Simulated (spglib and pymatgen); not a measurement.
A powder of In₅Cl₉ is trigonal.

Simulated powder pattern, Cu Kα, λ = 1.54184 Å (kinematic, ideal powder, no thermal factors, no anomalous dispersion; the 18 strongest lines at most, above 1 %, up to 2θ = 90°):

```tsv
2θ (°)	I/Imax (%)
12.91	18
14.30	14
20.71	38
21.58	14
24.90	68
25.98	15
29.78	13
30.05	16
32.60	100
33.43	28
41.46	13
41.93	11
42.13	38
43.86	14
49.56	15
51.09	29
55.00	19
61.94	11
```

**Question.** Index the lines and give the lattice centring and cell parameters.

**Answer.** Centring R, a = b = 12.385 Å, c = 17.843 Å, α = β = 90.00°, γ = 120.00°. Lines: 12.91° (0 1 -1 2), 14.30° (1 1 -2 0), 20.71° (1 1 -2 3), 21.58° (1 0 -1 4), 24.90° (3 0 -3 0), 25.98° (0 2 -2 4), 29.78° (2 1 -3 4), 30.05° (0006), 32.60° (2 2 -4 3), 33.43° (1 1 -2 6), 41.46° (1 4 -5 3)+(4 1 -5 3), 41.93° (3 2 -5 4), 42.13° (2 2 -4 6), 43.86° (3 3 -6 0), 49.56° (1 4 -5 6)+(4 1 -5 6), 51.09° (6 0 -6 0), 55.00° (2 2 -4 9), 61.94° (4 4 -8 3). The structure behind the pattern has space group R-3c, hexagonal axes (No. 167); the lines alone need not fix it.

Coordinates from mp-28112 of the Materials Project (computed, not measured). Worked out with spglib and pymatgen to 0.01 Å.
